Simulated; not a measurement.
## Refining one setting for InAs (Fm-3m, 2 atoms in the cell)

```
CELL_PARAMETERS angstrom
      0.00000     2.72896     2.72896
      2.72896     0.00000     2.72896
      2.72896     2.72896     0.00000
ATOMIC_POSITIONS crystal
  As 0.00000 0.00000 0.00000
  In 0.50000 0.50000 0.50000
```

Computed with PBE (plane waves, PAW).

The starting cell was generated: these elements placed on a structure prototype, without a prior relaxation; it need not be a known phase or ordering of this composition. In the base run, with a pressure of about 14 GPa the cell is away from its equilibrium volume at this level. The program's pressure includes its estimate of the finite-basis (Pulay) stress. The run gives no clean gap (levels at the Fermi energy touch, overlap or are partly filled at this smearing), which alone does not show that the compound is a metal.

Held fixed: kpoints.mp_grid.grid = 5 5 5; hamiltonian.xc = pbe; hamiltonian.pseudopotentials = {kind: paw} (the program's default PAW files); scf.occupations.method = cold; scf.occupations.width = 0.1 eV.

ΔF is the free energy per atom less that of the last row (840 eV).

The first pressure column holds the program's estimate of the finite-basis (Pulay) stress, which hides part of the cutoff error; the other is without it.

```
basis.ecutwfc  ΔF (meV/atom)  pressure (GPa)  pressure at a fixed set of plane waves (GPa)  plane waves  iterations
-------------  -------------  --------------  --------------------------------------------  -----------  ----------
170 eV               19100.4           24.69                                       -597.95          181           8
210 eV                4361.9           13.23                                       -174.60          283           7
295 eV                  85.4           14.25                                          7.09          459           6
335 eV                  10.2           14.08                                         13.21          537           6
380 eV                   2.7           14.07                                         13.98          701           6
420 eV                  1.49           14.04                                         13.99          821           7
485 eV                  0.40           14.03                                         14.01          965           6
545 eV                  0.18           14.03                                         14.02         1211           6
630 eV                  0.07           14.02                                         14.02         1459           6
735 eV                  0.03           14.02                                         14.02         1837           6
840 eV                  0.00           14.02                                         14.02         2229           5
```

Pressure within 0.1 GPa of the last row: from basis.ecutwfc = 335 eV on; the one before it is off by 0.23 GPa. The value it settles on is 14.02 GPa at this level of theory and with the other settings as held.

Keys are those of the program.
